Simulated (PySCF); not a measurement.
Gas-phase reaction: 4 Si(CH₃)₄ = 4 CH₃SiH₃ + 3 C₄H₈ (isobutene)

Energies from PySCF, thermal terms from the rigid-rotor harmonic-oscillator model, ideal gas at 1 bar. † marks an energy on the PBE0/def2-TZVP geometry and frequencies; other levels use their own. MP2 freezes the core. 6-31G* has spherical d functions here. All species are closed-shell singlets. B3LYP is the form with VWN-RPA correlation. MP2 isn't extrapolated to the basis-set limit; its ΔH°(298 K) is 624.3 kJ in def2-SVP and 727.8 kJ in def2-TZVPP. The harmonic model lacks anharmonicity and excited electronic states, which grow with temperature; levels with a mode under 35 cm⁻¹ are left out. Internal rotation in Si(CH₃)₄, CH₃SiH₃, C₄H₈ (isobutene) is treated as a harmonic vibration of one conformer, which makes the entropy rough.

| level | ΔE electronic, kJ | ΔH°(298 K), kJ | ΔS°(298 K), J/K | ΔG°(1800 K), kJ |
|---|---|---|---|---|
| B3LYP/def2-TZVP† | 659 | 598 | 464 | -148 |
| HF/6-31G* | 610 | 552 | 472 | -207 |
| MP2/def2-SVP† | 685 | 624 | 464 | -122 |
| MP2/def2-TZVPP† | 789 | 728 | 464 | -18 |
| PBE/def2-SVP | 678 | 616 | 461 | -126 |
| PBE/def2-TZVP† | 722 | 661 | 464 | -85 |
| r2SCAN/def2-TZVP† | 779 | 718 | 464 | -28 |
| LDA/def2-TZVP† | 820 | 759 | 464 | 13 |
| ωB97M-V/def2-TZVP† | 777 | 716 | 464 | -30 |
| ωB97X-V/def2-TZVP† | 766 | 706 | 464 | -40 |
ΔH° is lowest at HF/6-31G* and highest at LDA/def2-TZVP†. No reference value is set beside these.
